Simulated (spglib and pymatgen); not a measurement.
A powder of Cs2TlRuF6 is cubic.

Simulated powder pattern, Cu Kα, λ = 1.54184 Å (kinematic, ideal powder, no thermal factors, no anomalous dispersion; the 18 strongest lines at most, above 1 %, up to 2θ = 90°):

| 2θ (°) | I/Imax (%) |
|---|---|
| 16.24 | 3.2 |
| 18.78 | 3.3 |
| 26.67 | 100 |
| 31.39 | 5.1 |
| 38.08 | 31 |
| 41.65 | 4.2 |
| 42.78 | 1.2 |
| 47.10 | 41 |
| 50.15 | 1.6 |
| 54.95 | 20 |
| 57.70 | 1.3 |
| 62.10 | 20 |
| 68.81 | 6.3 |
| 75.23 | 23 |
| 77.58 | 1.8 |
| 81.46 | 2.9 |
| 87.58 | 11 |

Q: What lattice and cell parameters give these lines?

A: With 1/d² = (h² + k² + l²)/a², the values of sin²θ stand in the ratios 3 : 4 : 8 : 11 : 16 : 19 : 20 : 24 : 27 : 32 : 35 : 40 : 48 : 56 : 59 : 64 : 72. Centring F, a = 9.452 Å, b = 9.452 Å, c = 9.452 Å, α = 90.00°, β = 90.00°, γ = 90.00°. Lines: 16.24° (111), 18.78° (200), 26.67° (220), 31.39° (311), 38.08° (400), 41.65° (331), 42.78° (420), 47.10° (422), 50.15° (333)+(511), 54.95° (440), 57.70° (531), 62.10° (620), 68.81° (444), 75.23° (642), 77.58° (731)+(553), 81.46° (800), 87.58° (822)+(660). The structure behind the pattern has space group Fm-3m (No. 225); the lines alone need not fix it.

The structure is the DFT-relaxed one (GGA, GGA+U or r2SCAN) of Materials Project entry mp-1112339. (spglib and pymatgen; tolerance 0.01 Å.)
